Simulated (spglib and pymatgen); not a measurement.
**Lu5SbPd2 structure problem**

Space group I4/mcm (No. 140); a = b = 7.531 Å, c = 13.356 Å, α = β = γ = 90.00°

| atom | site | symmetry | x | y | z |
|---|---|---|---|---|---|
| Lu | 16l | ..m | 0.3451 | 0.1549 | 0.1428 |
| Lu | 4c | 4/m.. | 0.0000 | 0.0000 | 0.0000 |
| Sb | 4a | 422 | 0.0000 | 0.0000 | 0.2500 |
| Pd | 8h | m.2m | 0.1374 | 0.3626 | 0.0000 |

**Question.** List the spots of the zero-order Laue zone for the beam along [110].

**Answer.** one of each Friedel pair, out to 0.60 1/Å (kinematic intensities, thin crystal, no double diffraction; above 0.5 % of the strongest):

```csv
hkl,g (1/Å),d (Å),I (%)
002,0.150,6.678,4.1
1 -1 2,0.240,4.164,0.5
1 -1 -2,0.240,4.164,0.5
1 -1 4,0.353,2.829,37
1 -1 -4,0.353,2.829,37
2 -2 0,0.376,2.663,36
006,0.449,2.226,78
2 -2 4,0.480,2.082,8.5
2 -2 -4,0.480,2.082,8.5
1 -1 6,0.487,2.054,7.4
1 -1 -6,0.487,2.054,7.4
3 -3 0,0.563,1.775,30
2 -2 6,0.586,1.708,0.7
2 -2 -6,0.586,1.708,0.7
008,0.599,1.670,100
```

The structure is the DFT-relaxed one (GGA, GGA+U or r2SCAN) of Materials Project entry mp-15846. Worked out with spglib and pymatgen to 0.01 Å.
